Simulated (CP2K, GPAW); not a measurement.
A GPAW input for a self-consistent single point of Ge3Pd (P1, 4 atoms in the cell) (DFT PBEsol, plane waves, GPAW PAW datasets PBEsol (made by gpaw-setup)):

```python
from ase import Atoms
from ase.units import GPa
from gpaw import GPAW, PW

atoms = Atoms(['Ge', 'Ge', 'Ge', 'Pd'],
              cell=[[4.059180, 0.000000, 0.000000],
                    [0.000000, 4.059180, 0.000000],
                    [0.000000, 0.000000, 4.059180]],
              scaled_positions=[[0.001273, 0.499983, 0.500665],
                                [0.500901, -0.000085, 0.502023],
                                [0.504312, 0.499684, 0.000603],
                                [-0.006486, 0.000418, -0.003291]],
              pbc=True)

calc = GPAW(mode=PW(600),
            xc='PBEsol',
            kpts=(5, 5, 5),
            occupations={'name': 'methfessel-paxton', 'width': 0.272, 'order': 0},
            nbands=-10,
            symmetry={'symmorphic': False, 'tolerance': 0.0005},
            maxiter=150)

atoms.calc = calc

energy = atoms.get_potential_energy()
print('Energy (eV):', round(energy, 6))
forces = atoms.get_forces()
print('Forces (eV/Ang):')
print(forces.round(5))
stress = atoms.get_stress()
print('Stress (GPa, Voigt):', (stress / GPa).round(4))
```

Q: Give the CP2K input for the same structure, mesh, smearing and functional.

A: One input that does it (others would too):

```
&GLOBAL
  PROJECT calc
  RUN_TYPE ENERGY_FORCE
  PRINT_LEVEL MEDIUM
&END GLOBAL
&FORCE_EVAL
  METHOD Quickstep
  STRESS_TENSOR ANALYTICAL
  &DFT
    BASIS_SET_FILE_NAME BASIS_MOLOPT_UCL
    POTENTIAL_FILE_NAME GTH_POTENTIALS
    &QS
      METHOD GPW
      EPS_DEFAULT 1E-11
    &END QS
    &MGRID
      CUTOFF 500
      REL_CUTOFF 50
      NGRIDS 5
    &END MGRID
    &SCF
      SCF_GUESS ATOMIC
      EPS_SCF 1E-7
      MAX_SCF 100
      ADDED_MOS 6
      &DIAGONALIZATION
        ALGORITHM STANDARD
      &END DIAGONALIZATION
      &MIXING
        METHOD BROYDEN_MIXING
        ALPHA 0.2
        NBUFFER 12
        BETA 1.5
      &END MIXING
      &SMEAR ON
        METHOD GAUSSIAN
        SIGMA [eV] 0.272
      &END SMEAR
    &END SCF
    &KPOINTS
      SCHEME MONKHORST-PACK 5 5 5
    &END KPOINTS
    &XC
      &XC_FUNCTIONAL
        &PBE
          PARAMETRIZATION PBESOL
        &END PBE
      &END XC_FUNCTIONAL
    &END XC
    &PRINT
      &MO
        EIGENVALUES T
        OCCUPATION_NUMBERS T
        NDIGITS 8
        FILENAME mo
        &EACH
          QS_SCF 0
        &END EACH
        ADD_LAST NUMERIC
      &END MO
      &MULLIKEN ON
      &END MULLIKEN
    &END PRINT
  &END DFT
  &SUBSYS
    &CELL
      ABC 4.05918000 4.05918000 4.05918000
      ALPHA_BETA_GAMMA 90.00000000 90.00000000 90.00000000
      PERIODIC XYZ
    &END CELL
    &COORD
      SCALED
      Ge       0.00127300     0.49998300     0.50066500
      Ge       0.50090100    -0.00008500     0.50202300
      Ge       0.50431200     0.49968400     0.00060300
      Pd      -0.00648600     0.00041800    -0.00329100
    &END COORD
    &KIND Ge
      BASIS_SET TZVP-MOLOPT-SR-GTH
      POTENTIAL GTH-PBE-q4
    &END KIND
    &KIND Pd
      BASIS_SET TZVP-MOLOPT-SR-GTH
      POTENTIAL GTH-PBE-q18
    &END KIND
  &END SUBSYS
  &PRINT
    &FORCES ON
    &END FORCES
    &STRESS_TENSOR ON
    &END STRESS_TENSOR
  &END PRINT
&END FORCE_EVAL
```

Basis, cutoffs, solver keys and any potentials are the target program's own. This input uses DFT PBEsol, GPW, TZVP-MOLOPT-SR-GTH basis, GTH-PBE potentials (GTH_POTENTIALS).

The starting cell comes from a database of computed structures (which also holds hypothetical and non-ambient phases and stackings), without a prior relaxation at this level. Its atoms were displaced at random from the sites of space group no. 221. For this run, on top of that: lattice scaled by 0.98.
